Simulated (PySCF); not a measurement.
Gas-phase reaction: 2 Al + 2 HCl ⇌ AlHCl2 + AlH

Computed with PySCF (xtb for GFN2) and rigid-rotor harmonic-oscillator thermochemistry at 1 bar. † marks an energy on the PBE0/def2-TZVP geometry and frequencies; other levels use their own. CCSD(T) freezes the core. Open shells (unrestricted): Al (multiplicity 2); the rest are closed-shell singlets. GFN2 has no spin-polarisation term. Spin-orbit splitting is ignored; it lowers the true energy and changes the entropy of Al. B3LYP is the form with VWN-RPA correlation. AlHCl2: computed as isolated molecules; such fragments, hydroxides, amides, oligomers or adducts are transient or little studied in the gas. CCSD(T) isn't extrapolated to the basis-set limit.

```json
[
 {"level": "B3LYP/def2-TZVP†", "ΔH°(298 K), kJ": "-572"},
 {"level": "CCSD(T)/def2-TZVPP†", "ΔH°(298 K), kJ": "…"},
 {"level": "GFN2-xTB", "ΔH°(298 K), kJ": "-1044"},
 {"level": "PBE/def2-SVP", "ΔH°(298 K), kJ": "…"},
 {"level": "PBE0/def2-SVP†", "ΔH°(298 K), kJ": "-587"},
 {"level": "r2SCAN/def2-TZVP†", "ΔH°(298 K), kJ": "-599"},
 {"level": "ωB97X-V/def2-TZVP†", "ΔH°(298 K), kJ": "…"}
]
```

**Question.** What belongs in the gaps?

**Answer.** 
- CCSD(T)/def2-TZVPP†, ΔH°(298 K), kJ: -573
- PBE/def2-SVP, ΔH°(298 K), kJ: -583
- ωB97X-V/def2-TZVP†, ΔH°(298 K), kJ: -610
